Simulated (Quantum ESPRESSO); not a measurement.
## Input and output of a self-consistent single point for HfO2 (P4_2/nmc, 6 atoms in the cell) (Quantum ESPRESSO)

Computed with PBE, GBRV 1.5 ultrasoft (PBE) pseudopotentials (plane waves; Quantum ESPRESSO).

Input as run:

```fortran
&control
   calculation = 'scf'
   outdir = './tmp/'
   pseudo_dir = './'
   tprnfor = .true.
   tstress = .true.
/
&system
   ibrav = 0
   nat = 6
   ntyp = 2
   ecutwfc = 40
   ecutrho = 320
   occupations = 'smearing'
   smearing = 'fermi-dirac'
   degauss = 0.000734986
/
&electrons
   conv_thr = 1.0d-10
   mixing_beta = 0.3
/
ATOMIC_SPECIES
Hf   178.4900  hf_pbe_v1.uspp.F.UPF
O     15.9990  o_pbe_v1.2.uspp.F.UPF
ATOMIC_POSITIONS crystal
Hf    0.5000000000    0.5000000000    0.5000000000
Hf    0.0000000000    0.0000000000    0.0000000000
O     0.0000000000    0.5000000000    0.6972100000
O     0.0000000000    0.5000000000    0.1972100000
O     0.5000000000    0.0000000000    0.8027900000
O     0.5000000000    0.0000000000    0.3027900000
K_POINTS automatic
8 8 5  0 0 0
CELL_PARAMETERS angstrom
   3.5334700000     0.0000000000     0.0000000000
   0.0000000000     3.5334700000     0.0000000000
   0.0000000000     0.0000000000     5.1361740000
```

Output (repeated stretches shortened):

```
     Message from routine setup:
     using ibrav=0 with symmetry is DISCOURAGED, use correct ibrav instead
     G-vector sticks info
     --------------------
     sticks:   dense  smooth     PW     G-vecs:    dense   smooth      PW
     Sum        1129     569    177                41807    14783    2541

     bravais-lattice index     =            0
     lattice parameter (alat)  =       6.6773  a.u.
     unit-cell volume          =     432.7521 (a.u.)^3
     number of atoms/cell      =            6
     number of atomic types    =            2
     number of electrons       =        48.00
     number of Kohn-Sham states=           29
     kinetic-energy cutoff     =      40.0000  Ry
     charge density cutoff     =     320.0000  Ry
     scf convergence threshold =      1.0E-10
     mixing beta               =       0.3000
     number of iterations used =            8  plain     mixing
     Exchange-correlation= SLA  PW   PBE  PBE
                           (   1   4   3   4   0   0   0)

     crystal axes: (cart. coord. in units of alat)
               a(1) = (   1.000000   0.000000   0.000000 )
               a(2) = (   0.000000   1.000000   0.000000 )
               a(3) = (   0.000000   0.000000   1.453578 )

     reciprocal axes: (cart. coord. in units 2 pi/alat)
               b(1) = (  1.000000  0.000000  0.000000 )
               b(2) = (  0.000000  1.000000  0.000000 )
               b(3) = (  0.000000  0.000000  0.687958 )

     ./hf_pbe_v1.uspp.F.UPF
     Pseudo is Ultrasoft + core correction, Zval = 12.0
     Using radial grid of  921 points,  8 beta functions with:
     Q(r) pseudized with  6 coefficients,  rinner =    1.200   1.200   1.200
                                                       1.200   1.200   1.200
                                                       1.200

     ./o_pbe_v1.2.uspp.F.UPF
     Pseudo is Ultrasoft + core correction, Zval =  6.0
     Using radial grid of  737 points,  5 beta functions with:
     Q(r) pseudized with  8 coefficients,  rinner =    0.900   0.900   0.900
                                                       0.900   0.900

     atomic species   valence    mass     pseudopotential
     Hf               12.00   178.49000     Hf( 1.00)
     O                 6.00    15.99900     O ( 1.00)

     16 Sym. Ops., with inversion, found ( 8 have fractional translation)

   Cartesian axes

     site n.     atom                  positions (alat units)
         1        Hf     tau(   1) = (   0.5000000   0.5000000   0.7267890  )
         2        Hf     tau(   2) = (   0.0000000   0.0000000   0.0000000  )
         3        O      tau(   3) = (   0.0000000   0.5000000   1.0134491  )
         4        O      tau(   4) = (   0.0000000   0.5000000   0.2866601  )
         5        O      tau(   5) = (   0.5000000   0.0000000   1.1669178  )
         6        O      tau(   6) = (   0.5000000   0.0000000   0.4401289  )

     number of k points=    45  Fermi-Dirac smearing, width (Ry)=  0.0007
                       cart. coord. in units 2pi/alat
        k(    1) = (   0.0000000   0.0000000   0.0000000), wk =   0.0062500
        k(    2) = (   0.0000000   0.0000000   0.1375915), wk =   0.0125000
        k(    3) = (   0.0000000   0.0000000   0.2751830), wk =   0.0125000
   [... 42 lines left out ...]

     Dense  grid:    41807 G-vectors     FFT dimensions: (  40,  40,  60)

     Smooth grid:    14783 G-vectors     FFT dimensions: (  30,  30,  40)

     Initial potential from superposition of free atoms

     starting charge      44.0000, renormalised to      48.0000

     negative rho (up, down):  2.411E-01 0.000E+00

     Self-consistent Calculation

     iteration #  1     ecut=    40.00 Ry     beta= 0.30
     Davidson diagonalization with overlap
     ethr =  1.00E-02,  avg # of iterations =  2.0

     negative rho (up, down):  2.347E-01 0.000E+00

     total energy              =    -448.15762608 Ry
     estimated scf accuracy    <       2.07771636 Ry

     iteration #  2     ecut=    40.00 Ry     beta= 0.30
     Davidson diagonalization with overlap
     ethr =  4.33E-03,  avg # of iterations =  1.8

     negative rho (up, down):  2.314E-01 0.000E+00

     total energy              =    -447.98970872 Ry
     estimated scf accuracy    <       0.55503754 Ry

     iteration #  3     ecut=    40.00 Ry     beta= 0.30
     Davidson diagonalization with overlap
     ethr =  1.16E-03,  avg # of iterations =  2.7

     negative rho (up, down):  2.332E-01 0.000E+00

     total energy              =    -448.04927284 Ry
     estimated scf accuracy    <       0.07321903 Ry

   [... 9 blocks of this kind left out ...]

     iteration # 13     ecut=    40.00 Ry     beta= 0.30
     Davidson diagonalization with overlap
     ethr =  1.87E-11,  avg # of iterations =  3.5

     negative rho (up, down):  2.358E-01 0.000E+00

     total energy              =    -448.06293952 Ry
     estimated scf accuracy    <          3.5E-10 Ry

     iteration # 14     ecut=    40.00 Ry     beta= 0.30
     Davidson diagonalization with overlap
     ethr =  7.23E-13,  avg # of iterations =  2.6

     negative rho (up, down):  2.358E-01 0.000E+00

     End of self-consistent calculation

          k = 0.0000 0.0000 0.0000 (  1843 PWs)   bands (ev):

   -48.0684 -48.0490 -17.1804 -16.7729 -16.7729 -16.6931 -16.6472 -16.6472
    -6.1497  -4.4833  -4.0406  -3.4566   6.5454   7.1132   7.3194   7.3194
     9.3250   9.3250  10.6891  10.6891  11.2819  11.8697  11.9011  11.9011
    16.8682  16.8726  18.1642  18.3822  18.7493

          k = 0.0000 0.0000 0.1376 (  1867 PWs)   bands (ev):

   -48.0666 -48.0508 -17.1382 -16.7612 -16.7612 -16.7443 -16.6595 -16.6595
    -5.9731  -4.3939  -4.2861  -3.5561   6.9105   7.4304   7.4304   7.4992
     8.9456   8.9456  10.6550  10.9920  10.9920  11.2630  11.9290  11.9290
    16.9923  17.0893  18.1606  18.2057  19.2547

   [... 43 blocks of this kind left out ...]

     the Fermi energy is    16.1017 ev

!    total energy              =    -448.06293954 Ry
     estimated scf accuracy    <          1.0E-11 Ry
     smearing contrib. (-TS)   =       0.00000000 Ry
     internal energy E=F+TS    =    -448.06293954 Ry

     The total energy is F=E-TS. E is the sum of the following terms:
     one-electron contribution =     -50.71364228 Ry
     hartree contribution      =      55.66753991 Ry
     xc contribution           =    -181.35615272 Ry
     ewald contribution        =    -271.66068445 Ry

     convergence has been achieved in  14 iterations

     negative rho (up, down):  2.358E-01 0.000E+00

     Forces acting on atoms (cartesian axes, Ry/au):

     atom    1 type  1   force =     0.00000000    0.00000000    0.00000000
     atom    2 type  1   force =     0.00000000    0.00000000    0.00000000
     atom    3 type  2   force =     0.00000000    0.00000000    0.01036776
     atom    4 type  2   force =     0.00000000    0.00000000    0.01036776
     atom    5 type  2   force =     0.00000000    0.00000000   -0.01036776
     atom    6 type  2   force =     0.00000000    0.00000000   -0.01036776

     Total force =     0.020736     Total SCF correction =     0.000001

     negative rho (up, down):  2.358E-01 0.000E+00
          total   stress  (Ry/bohr**3)                   (kbar)     P=      138.56
   0.00098236   0.00000000   0.00000000          144.51        0.00        0.00
   0.00000000   0.00098236   0.00000000            0.00      144.51        0.00
   0.00000000   0.00000000   0.00086091            0.00        0.00      126.64

   JOB DONE.
```

The run converged in 14 iterations.

The starting cell comes from a database of computed structures (which also holds hypothetical and non-ambient phases and stackings), without a prior relaxation at this level. Its lattice was rescaled by a random factor within 2.5 % of one. With a pressure of about 14 GPa the cell is away from its equilibrium volume at this level.

Cost on one core of a shared machine: roughly 70 s.
